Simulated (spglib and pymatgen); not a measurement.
```cif
data_Bi8Nb8O36Pb4
_chemical_formula_sum 'Nb8 Bi8 Pb4 O36'
_space_group_name_H-M_alt 'Cmc21'
_space_group_IT_number 36
_space_group_name_Hall 'C 2c -2'
_cell_length_a 25.36768
_cell_length_b 5.65753
_cell_length_c 5.70048
_cell_angle_alpha 90.000
_cell_angle_beta 90.000
_cell_angle_gamma 90.000
loop_
_atom_site_label
_atom_site_type_symbol
_atom_site_symmetry_multiplicity
_atom_site_Wyckoff_symbol
_atom_site_fract_x
_atom_site_fract_y
_atom_site_fract_z
_atom_site_occupancy
Nb1 Nb 8 b 0.08500 0.24860 0.26810 1
Bi1 Bi 8 b 0.29930 0.21540 0.18910 1
Pb1 Pb 4 a 0.00000 0.24560 0.74550 1
O1 O 8 b 0.15760 0.32130 0.30810 1
O2 O 8 b 0.06990 0.47560 0.02810 1
O3 O 8 b 0.08790 0.03130 0.57860 1
O4 O 8 b 0.24850 0.01760 0.47950 1
O5 O 4 a 0.00000 0.20060 0.31560 1
```

### Question
Do the factor-group analysis of the Γ-point phonons.

### Answer
Point group mm2, 28 atoms in the primitive cell, 84 modes. Γ = 22A1 + 20A2 + 20B1 + 22B2. Acoustic: A1 + B1 + B2. IR active: 21A1 + 19B1 + 21B2. Raman active: 21A1 + 20A2 + 19B1 + 21B2. Silent: none. (Labels as in phonopy's character tables, standard setting.)…

### Question
State what symmetry allows for the dielectric, piezoelectric and elastic tensors.

### Answer
* **Point group**: mm2
* **Centre of inversion**: no
* **Chiral (Sohncke) group**: no
* **Spontaneous polarisation**: allowed, components z
* **Dielectric tensor**: 3 independent; non-zero ε11, ε22, ε33
* **Piezoelectric tensor**: 5 independent; non-zero d15, d24, d31, d32, d33
* **Elastic tensor**: 9 independent; non-zero C11, C12, C13, C22, C23, C33, C44, C55, C66

(Cartesian frame: a along x, b in the xy plane; Voigt indices.)

The structure is the DFT-relaxed one (GGA, GGA+U or r2SCAN) of Materials Project entry mp-583454. Analysis: spglib and pymatgen, 0.01 Å.
